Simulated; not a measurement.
## CaI2 (1T monolayer): converging the G0W0 gap

Wanted: a G0W0 gap for CaI2 (1T monolayer) that is converged in bands and cutoff, or an estimate of the limit.

Calculated with an electronic-structure code; G0W0 on PBEsol, plane waves, PAW.

## 1. The starting structure

The cell holds 3 atoms: 1 Ca and 2 I. Its edges and angles: a = 4.348 Å, b = 4.348 Å, c = 30.400 Å, α = 90.0°, β = 90.0°, γ = 120.0°. It derives from Ca1I2. Vacuum lies along c.

The structure was relaxed with PBEsol-D3(BJ). The runs that relaxed it are not among those shown. Spin-orbit coupling is left out unless a step names it. The default PAW set here is soft_2. Its files were made with PBE. The Coulomb interaction is cut off across the vacuum.

## 2. 296 empty bands, screening to 41 eV

G0W0 replaces the xc potential by the self-energy, built once from these orbitals. Only a window of levels is corrected, while the sums run over the empty bands that the input names.

File input.yaml:

```yaml
crystal:
  lattice:
    - [4.3481423984, 0.0, 0.0]
    - [-2.1740711992, 3.7656017763, 0.0]
    - [0.0, 0.0, 30.4]
  atoms:
    - { symbol: Ca, position: [0.0, 0.0, 0.5] }
    - { symbol: I, position: [0.3333333333, 0.6666666667, 0.5588771545] }
    - { symbol: I, position: [0.6666666667, 0.3333333333, 0.4411228455] }
  periodic: [true, true, false]
kpoints:
  mp_grid: { grid: [3, 3, 1] }
hamiltonian:
  xc: pbesol
scf:
  occupations: { method: fixed }
gw:
  n_empty_bands: 296
  ecut_chi: 41
  qp_bands: [v2, c2]
  qp_kpoints: band_edges
  screening: { model: contour_deformation }
```

Run with:

```
> dft run input.yaml --threads 4 --pin off --max-ram 17510MiB --backend cpu --events-out ev --progress --plain --runs-dir out
```

Numbers of over 12 decimals in the logs are rounded to 6 here.

Output:

```text
Engine: dft, aarch64-unknown-linux-gnu
Pseudopotentials: kind: paw
Pseudopotential: Ca, paw, valence charge 10, recommended cutoff 420 eV (normal), Ca.paw
Pseudopotential: I, paw, valence charge 17, recommended cutoff 420 eV (normal), I.paw
Functional definition: PBEsol
  exchange = pbesol_x
  correlation = pbesol_c
Crystal: 3 atoms, lattice volume = 497.751 Å³
Basis set: ecut = 420 eV, 9803 PW (Γ)
Bands: 27, of which v1, the nominal top of the filled ones, is band 22 counted from 1 (21 counted from 0)
Symmetry: 12 space group operations
Space group: P-3m1 (ITA 164), of the structure as read, at distance tolerance 7.9e-5 Å
k-points: 3 of 9
Non-local potential: Ca, projectors of the file, l = 0: 3, l = 1: 2, l = 2: 2
Non-local potential: I, projectors of the file, l = 0: 2, l = 1: 2, l = 2: 2, l = 3: 2
PAW form: soft (Blöchl's): semilocal exchange-correlation on the pseudo side does not see the compensation charge
PAW frozen core: Ca, regenerated for the run's functional, and the local potential with it (the file was generated under x = pbe(κ = 0.804, μ = 0.219515), c = pbe(β = 0.066725))
PAW frozen core: I, regenerated for the run's functional, and the local potential with it (the file was generated under x = pbe(κ = 0.804, μ = 0.219515), c = pbe(β = 0.066725))
PAW one-centre angular grid: Ca, 110 points (default); XC on 64 Gauss nodes
PAW one-centre angular grid: I, 590 points (default); XC on 64 Gauss nodes
Initial density: superposition of atomic densities (neutral atoms: chi_scale 0, normalization atom), corrected by the library's trained network
Initial wavefunctions: pseudopotential atomic-orbital guess
Functional: x = pbesol(κ = 0.804, μ = 0.123457), c = pbesol(β = 0.046)
SCF iter   1: F=—  HF=-16663.106059 eV  |F-HF|=—  |Δ(HF+E_count)|=         —  Δρ=9.93e-4  dr2=4.97e-3  ethr=1.77e-3  ⟨swp⟩=10.7  Hψ=479  notcnv=0  defer=6
preconditioner: auto → Resta (q_TF=auto, 1.821 Å⁻¹)  ε∞=1.5  [insulator: Δε(μ)=3.751 eV  Ē_g=9.416 eV  n_scr=58 (ndim 8)  ℏωp=6.7 eV  f_vac=0.755  ε∞_Penn≈1.5  vacuum switching on, ρ_ref=6.4e-3 e/Å³]
SCF iter   2: F=—  HF=-16663.104285 eV  |F-HF|=—  |Δ(HF+E_count)|=   1.77e-3  Δρ=4.59e-4  dr2=6.14e-4  ethr=1.13e-5  ⟨swp⟩=6.3  Hψ=226  notcnv=0  defer=10
SCF iter   3: F=—  HF=-16663.104713 eV  |F-HF|=—  |Δ(HF+E_count)|=   4.29e-4  Δρ=1.42e-4  dr2=1.03e-4  ethr=1.39e-6  ⟨swp⟩=6.7  Hψ=223  notcnv=0  defer=8
SCF iter   4: F=—  HF=-16663.104758 eV  |F-HF|=—  |Δ(HF+E_count)|=   4.52e-5  Δρ=4.82e-5  dr2=1.22e-5  ethr=2.35e-7  ⟨swp⟩=3.7  Hψ=177  notcnv=0  defer=8
SCF iter   5: F=—  HF=-16663.104764 eV  |F-HF|=—  |Δ(HF+E_count)|=   6.03e-6  Δρ=1.20e-5  dr2=2.51e-6  ethr=2.77e-8  ⟨swp⟩=3.7  Hψ=153  notcnv=0  defer=8
SCF iter   6: F=—  HF=-16663.104764 eV  |F-HF|=—  |Δ(HF+E_count)|=   2.02e-7  Δρ=3.19e-6  dr2=1.55e-7  ethr=5.69e-9  ⟨swp⟩=3.0  Hψ=106  notcnv=0  defer=8
SCF iter   7: F=-16663.104764 eV  HF=-16663.104764 eV  |F-HF|=8.73e-10  |Δ(HF+E_count)|=  2.69e-10  Δρ=9.41e-7  dr2=1.18e-8  ethr=2.27e-10  ⟨swp⟩=25.3  Hψ=604  notcnv=0
SCF 1 converged in 7 iterations: F = -16663.104764 eV  dr2 = 1.18e-8
  greatest PAW one-centre occupation: 0.999 electrons in one spin orbital (limit 2), on the I atom at site 2 (counted from 0), in its partial waves of l = 2
NSCF: frozen V_eff on 3 k-points
G₀W₀ screening: q 1/3
[... further progress lines ...]
NSCF: frozen V_eff on 1 k-points
SCF converged after 7 iterations
Free energy (F): -16663.104764 eV
Harris-Foulkes:  -16663.104764 eV  (|F-HF|=8.73e-10)
Internal energy: -16663.104764 eV  (E = F + TS)
E sigma→0 (E₀):  -16663.104764 eV
Fermi energy:    -6.544904 eV
--- Per-component energies (eV) ---
  E_band       = -1413.212860
  E_kinetic    = 657.057504
  E_local      = -65749.221406  (includes V_loc(G=0)·N_el)
  E_nonlocal   = -111.980971
  E_hartree    = 32559.762307
  E_xc         = -390.301079
  E_vxc        = -427.343631  (∫ρ·V_xc dr)
  E_paw        = -10311.290354  (= ΣΔE_a)
  E_vpaw       = -901.242719  (= ΣTr[D̂ρ^β])
  E_aug_tail   = 0.000007  (compensation charges beyond the density's cutoff)
  E_ewald      = 26681.926148
  E_core_change = 0.943078  (= ΣΔE_core)
  E_smearing   = -0.000000  (= −TS)
  E_closure    = 0.000000  (closes the sum)
  Σ components = -16663.104764   (vs F -16663.104764, Δ=0.00e0)
--- Band table (eV) ---
  k-point 0: bands = [... 18 lower, -7.2274, -7.1379, -6.5449, -6.5449, -2.0557, -1.9738 (-1.9738°), -1.9738 (-1.9738°), -1.7077, ... 1 higher]
  k-point 1: bands = [... 18 lower, -7.8521, -7.3329, -7.1635, -7.0877, -2.7788, -1.3233, -1.1163, -0.7747, ... 1 higher]
  k-point 2: bands = [... 18 lower, -8.4047, -7.8416, -7.4738, -7.4738, -1.6161, -1.5230, -1.5230, -0.4722, ... 1 higher]
  ° read free of the cell's end (the report's vacuum.weakly_bound_levels)
--- G₀W₀: contour deformation, 5 samples at zero and on the imaginary axis and 1 off it, 9 q-points, 296 empty bands' worth ---
  eigenvalues of the whole cell's RPA ε∞ on this k-mesh (on a slab, of 1 + 4πα/V) = 1.1631, 1.7495, 1.7495; static W/v taken at q = 0 is 0.679951
  gw.qp_kpoints: band_edges: 3 of 3 stored k-points solved, in 1 pass; an edge of the gap read off the rows below is read off those points alone
  `?` marks the rows in doubt; gw_qp.tsv's column doubts and the gw_qp event give each row's grounds
    ik  band        ε_KS         Σx   Σc(E_QP)       V_xc       Z   E_QP_lin       E_QP  E_QP is
     0    21     -6.5449   -17.8348     1.8462   -15.0190  0.8007    -7.5301    -7.5145  root
     0    22     -6.5449   -17.8348     1.8462   -15.0190  0.8007    -7.5301    -7.5145  root
     0    23     -2.0557    -6.3756    -4.0569   -12.1966  0.7967    -0.2241    -0.2917  root
     0    24     -1.9738    -6.8784    -4.4578   -13.4199  0.7864     0.2139     0.1099  root ?
     1    21     -7.1635   -17.0738     1.8696   -14.1531  0.7964    -8.2344    -8.2146  root
     1    22     -7.0877   -17.3376     1.9099   -14.3745  0.7953    -8.1608    -8.1409  root
     1    23     -2.7788    -6.1049    -3.8021   -11.5910  0.8027    -1.0400    -1.0949  root
     1    24     -1.3233    -6.6237    -4.1724   -12.6802  0.7903     0.6467     0.5608  root
     2    21     -7.4738   -16.9417     1.9315   -13.9275  0.7918    -8.5785    -8.5564  root
     2    22     -7.4738   -16.9417     1.9315   -13.9275  0.7918    -8.5785    -8.5564  root
     2    23     -1.6161    -6.5443    -4.4431   -12.9846  0.7860     0.4788     0.3812  root
     2    24     -1.5230    -7.1367    -4.3442   -13.4823  0.7850     0.5776     0.4783  root
```

The job ended after 19 s (4 threads of Arm Neoverse V2, shared host; peak memory 1.6 GiB; 73 s of CPU time).

The column dr2 measures how far the density is from self-consistency, as an energy; F and HF (Harris–Foulkes) agree once it is small.

This step gave:

* bands summed: 318
* plane waves in the screening matrix: 283
* q-points in the mesh: 9
* G0W0 gap on the mesh: 6.420 eV
* k of the valence top: 0, 0, 0
* k of the conduction bottom: 0, 0.3333, 0
* starting gap on the mesh: 3.766 eV
* Z at the valence top: 0.8007
* Z at the conduction bottom: 0.8027
* least direct G0W0 gap on the computed points: 7.046 eV

The gap on the mesh goes from 3.77 eV to 6.42 eV, a correction of +2.65 eV. Between the two edge states, bare exchange in place of the xc potential would open the gap by 8.30 eV, and correlation takes back 5.65 eV.

## 3. 734 empty bands, screening to 75 eV

Bands and screening cutoff are moved together, since each hides the error of the other.

input.yaml, as its differences from that of step 2:

```diff
@@ -16,5 +16,6 @@
   occupations: { method: fixed }
+  convergence: { dr2_threshold: 1.0e-10 }
 gw:
-  n_empty_bands: 296
-  ecut_chi: 41
+  n_empty_bands: 734
+  ecut_chi: 75.0
   qp_bands: [v2, c2]
```

Output:

```text
[...]
Crystal: 3 atoms, lattice volume = 497.751 Å³
Basis set: ecut = 420 eV, 9803 PW (Γ)
Bands: 27, of which v1, the nominal top of the filled ones, is band 22 counted from 1 (21 counted from 0)
Symmetry: 12 space group operations
[...]
k-points: 3 of 9
[...]
SCF iter   1: F=—  HF=-16663.106059 eV  |F-HF|=—  |Δ(HF+E_count)|=         —  Δρ=9.93e-4  dr2=4.97e-3  ethr=1.77e-3  ⟨swp⟩=10.7  Hψ=479  notcnv=0  defer=6
[...]
SCF iter   9: F=-16663.104764 eV  HF=-16663.104764 eV  |F-HF|=8.37e-11  |Δ(HF+E_count)|=  1.60e-10  Δρ=7.02e-8  dr2=5.04e-11  ethr=1.00e-12  ⟨swp⟩=25.7  Hψ=618  notcnv=0
SCF 1 converged in 9 iterations: F = -16663.104764 eV  dr2 = 5.04e-11
[...]
NSCF: frozen V_eff on 3 k-points
G₀W₀ screening: q 1/3
[... further progress lines ...]
[...]
SCF converged after 9 iterations
Free energy (F): -16663.104764 eV
[...]
Internal energy: -16663.104764 eV  (E = F + TS)
E sigma→0 (E₀):  -16663.104764 eV
Fermi energy:    -6.544880 eV
[...]
--- Band table (eV) ---
  k-point 0: bands = [... 18 lower, -7.2274, -7.1379, -6.5449, -6.5449, -2.0557, -1.9738 (-1.9738°), -1.9738 (-1.9738°), -1.7077, ... 1 higher]
  k-point 1: bands = [... 18 lower, -7.8521, -7.3329, -7.1635, -7.0877, -2.7788, -1.3233, -1.1162, -0.7747, ... 1 higher]
  k-point 2: bands = [... 18 lower, -8.4047, -7.8416, -7.4738, -7.4738, -1.6160, -1.5229, -1.5229, -0.4721, ... 1 higher]
  ° read free of the cell's end (the report's vacuum.weakly_bound_levels)
[...]
0    21     -6.5449   -17.8348     1.5189   -15.0190  0.7944    -7.8709    -7.8418  root
     0    22     -6.5449   -17.8348     1.5189   -15.0190  0.7944    -7.8709    -7.8418  root
     0    23     -2.0557    -6.3755    -4.2005   -12.1964  0.7960    -0.3805    -0.4353  root
     0    24     -1.9738    -6.8784    -4.6341   -13.4199  0.7847     0.0169    -0.0663  root
     1    21     -7.1635   -17.0738     1.5796   -14.1531  0.7907    -8.5382    -8.5046  root
     1    22     -7.0877   -17.3376     1.6151   -14.3745  0.7896    -8.4697    -8.4358  root
     1    23     -2.7788    -6.1049    -3.9467   -11.5909  0.8015    -1.1953    -1.2394  root
     1    24     -1.3233    -6.6236    -4.3422   -12.6800  0.7889     0.4590     0.3910  root
     2    21     -7.4738   -16.9417     1.6528   -13.9275  0.7863    -8.8716    -8.8352  root
     2    22     -7.4738   -16.9417     1.6528   -13.9275  0.7863    -8.8716    -8.8352  root
     2    23     -1.6160    -6.5442    -4.6112   -12.9846  0.7848     0.2915     0.2132  root
     2    24     -1.5229    -7.1367    -4.5319   -13.4822  0.7831     0.3684     0.2907  root
```

It took 100 s on 4 threads; peak memory 4.3 GiB; 6.3 min of CPU time.

Numbers from this step:

* bands summed: 756
* plane waves in the screening matrix: 709
* q-points in the mesh: 9
* G0W0 gap on the mesh: 6.602 eV
* k of the valence top: 0, 0, 0
* k of the conduction bottom: 0, 0.3333, 0
* starting gap on the mesh: 3.766 eV
* Z at the valence top: 0.7944
* Z at the conduction bottom: 0.8015
* least direct G0W0 gap on the computed points: 7.196 eV

Against the run with 3×3×1 mesh, 296 empty bands, screening to 41 eV, the gap moves by +0.18 eV.

## 4. Side by side

Times are wall times on 4 threads of Arm Neoverse V2, shared host, good to a factor of about two.

```csv
mesh,files,frequency,bands summed,cutoff (eV),start (eV),G0W0 (eV),time,host memory (GiB)
3×3×1,default PAW,contour deformation,318,41,3.766,6.420,19 s,1.6
3×3×1,default PAW,contour deformation,756,75,3.766,6.602,100 s,4.3
```

How the two edges are built up, in eV (the quasiparticle level is the starting level plus Σx plus Σc less Vxc):

```
      run               edge  start      Σx     Σc     Vxc     Z     QP
318 bands        valence top  -6.54  -17.83   1.85  -15.02  0.80  -7.51
318 bands  conduction bottom  -2.78   -6.10  -3.80  -11.59  0.80  -1.09
756 bands        valence top  -6.54  -17.83   1.52  -15.02  0.79  -7.84
756 bands  conduction bottom  -2.78   -6.10  -3.95  -11.59  0.80  -1.24
```

## 5. Summary of results

```json
{
 "318 bands, 41 eV": "6.420 eV",
 "756 bands, 75 eV": "6.602 eV",
 "estimated limit in bands and cutoff": "6.74 eV",
 "mesh and start": "3×3×1, PBEsol"
}
```

What this shows: A line in one over the bands through the two rungs gives 6.74 eV, +0.13 eV from the top rung; with two points alone it is an unchecked estimate. The rungs stand 0.32 eV (318 bands) and 0.13 eV (756 bands) from it. From 318 to 756 bands the gap moves by +0.18 eV while the time grows 5.1-fold. Σc changes by −0.33 eV at the valence top and −0.14 eV at the conduction bottom, so the valence edge carries most of the change. The 3×3×1 mesh misses a band edge: over a band path and the mesh of a run apart the PBEsol gap is 3.59 eV, so the G0W0 gap over the zone may lie about 0.17 eV below its value on the mesh. The mesh in the plane is coarse for a sheet; gap and any exciton binding can still move on denser ones. The many-body steps are scalar-relativistic: spin-orbit coupling is not in them.

[Paths, hosts, dates, memory and timing lines, banners, echoed tables and standing remarks are left out of the program output.]

[Logs are printed without paths, hosts, clocks, repeated set-up lines and the standing remarks that a program may print on its own settings, such as how far it seeks lower states.]

[Runs of the session that timed out or met a known fault of the program may be left out.]

[Cells called generated may have been cut or substituted from an entry of the Crystallography Open Database or the Materials Project.]

[Hosts, paths, dates, database ids (printed as entryN), source tags and the programs' standing remarks are cut or masked in the printed files.]
